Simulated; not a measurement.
Worked example: self-consistent single point of TiAl (P1, 2 atoms in the cell) in the unnamed code.

Method: PBE (plane waves, PAW; the unnamed code).

```xyz
2
Lattice="1.4375 0.8300 4.5930 -1.4375 0.8300 4.5930 0.0000 -1.6599 4.5930" Properties=species:S:1:pos:R:3 pbc="T T T"
Al    -0.0616    -0.0812    -0.0443
Ti     0.0616     0.0812     6.9338
```

Reference input (self-consistent single point, DFT, PBE, plane waves, default PAW files): kpoints.mp_grid.grid = 14 14 14; hamiltonian.xc = pbe; hamiltonian.pseudopotentials = {kind: paw} (the program's default PAW files); scf.occupations.method = fermi_dirac; scf.occupations.width = 0.1 eV. This run's input differs from it in these lines:

Input for the unnamed code:
```diff
@@ -15,3 +15,3 @@
 scf:
-  occupations: { method: fermi_dirac, width: 0.1 }
+  occupations: { method: fermi_dirac, width: 0.01 }
 output:
```

Output (repeated stretches shortened):

```
SCF iter   1: F=—  HF=-3037.467799 eV  |F-HF|=—  |Δ(HF+E_count)|=         —  Δρ=5.49e-3  dr2=1.72e-2  ethr=1.77e-3  ⟨swp⟩=5.3  Hψ=85229  notcnv=0
all-band conjugate gradients solve this SCF's bands
preconditioner: auto → none
SCF iter   2: F=—  HF=-3037.466901 eV  |F-HF|=—  |Δ(HF+E_count)|=   8.97e-4  Δρ=4.09e-3  dr2=1.13e-2  ethr=1.15e-4  ⟨swp⟩=1.0  Hψ=27523  notcnv=0  defer=1
   [... lines left out ...]
SCF iter   4: F=—  HF=-3037.465146 eV  |F-HF|=—  |Δ(HF+E_count)|=   2.74e-5  Δρ=2.67e-4  dr2=3.88e-5  ethr=6.30e-7  ⟨swp⟩=2.8  Hψ=30876  notcnv=0  defer=366
SCF iter   5: F=—  HF=-3037.465135 eV  |F-HF|=—  |Δ(HF+E_count)|=   1.06e-5  Δρ=4.81e-5  dr2=1.88e-6  ethr=2.59e-7  ⟨swp⟩=2.2  Hψ=21710  notcnv=0  defer=366
SCF iter   6: F=—  HF=-3037.465135 eV  |F-HF|=—  |Δ(HF+E_count)|=   2.79e-7  Δρ=2.13e-5  dr2=4.15e-7  ethr=1.25e-8  ⟨swp⟩=2.0  Hψ=21105  notcnv=0  defer=366
SCF iter   7: F=-3037.465135 eV  HF=-3037.465135 eV  |F-HF|=4.01e-9  |Δ(HF+E_count)|=   9.53e-8  Δρ=6.55e-6  dr2=1.34e-8  ethr=6.67e-10  ⟨swp⟩=4.8  Hψ=51421  notcnv=0
SCF 1 converged in 7 iterations: F = -3037.465135 eV  dr2 = 1.34e-8
Free energy (F): -3037.465135 eV
Internal energy: -3037.464544 eV  (E = F + TS)
E sigma→0 (E₀):  -3037.464839 eV
Entropy (-TS):   -0.000591 eV (-0.296 meV/atom)
Fermi energy:    10.813715 eV
--- Forces (eV/Å), atoms counted from 1 ---
  atom   1  Al     0.23520006     0.34736176     0.66342926
  atom   2  Ti    -0.23519348    -0.34735319    -0.66337597
--- Stress (GPa, compression-positive) ---
        1.396348      -0.663746      -0.748639
       -0.663746       2.195761       0.963379
       -0.748639       0.963378       6.123554
  P = ⅓ Tr σ = 3.2386 GPa (32.386 kbar)
  The stress holds the Pulay correction. Without it, at fixed plane waves, as pw.x and ABINIT print it: P = 3.1980 GPa
```

The run converged in 7 iterations. Against the reference run the free energy goes up by 18.2 meV/atom, the pressure goes from 3.44 to 3.24 GPa and the largest force moves little (0.784 to 0.785 eV/Å).

The starting cell was generated: these elements placed on a structure prototype, without a prior relaxation; it need not be a known phase or ordering of this composition. Its atoms were displaced at random. Spin polarisation is off. With a pressure of about 3 GPa the cell is away from its equilibrium volume at this level. The unnamed code's pressure includes its estimate of the finite-basis (Pulay) stress.
